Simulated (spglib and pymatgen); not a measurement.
Ti₃Cu₄ in I4/mmm

Space group I4/mmm (No. 139); a = 3.115 Å, b = 3.115 Å, c = 19.794 Å, α = 90.00°, β = 90.00°, γ = 90.00°

```tsv
atom	site	symmetry	x	y	z
Ti	4e	4mm	0.0000	0.0000	0.2928
Ti	2a	4/mmm	0.0000	0.0000	0.0000
Cu	4e	4mm	0.0000	0.0000	0.4293
Cu	4e	4mm	0.0000	0.0000	0.1343
```

The cell is strained by +2 % along [111]; perpendicular directions and fractional coordinates are kept.

**Question.** Give the symmetry of the changed crystal and its independent sites.

**Answer.** Monoclinic, point group 2/m (order 4, from 16), Pearson symbol mS14. (No energy is implied.) Sites in one of the equivalent settings:

Space group C2/m (No. 12); a = 4.409 Å, b = 4.405 Å, c = 10.306 Å, α = γ = 90.00°, β = 101.87°

```json
[
 {"atom": "Ti", "site": "4i", "symmetry": "m", "x": "0.2928", "y": "0.0000", "z": "0.5856"},
 {"atom": "Ti", "site": "2a", "symmetry": "2/m", "x": "0.0000", "y": "0.0000", "z": "0.0000"},
 {"atom": "Cu", "site": "4i", "symmetry": "m", "x": "0.0707", "y": "0.5000", "z": "0.1413"},
 {"atom": "Cu", "site": "4i", "symmetry": "m", "x": "0.1343", "y": "0.0000", "z": "0.2686"}
]
```

Coordinates from mp-2643 of the Materials Project (computed, not measured). Worked out with spglib and pymatgen to 0.01 Å.
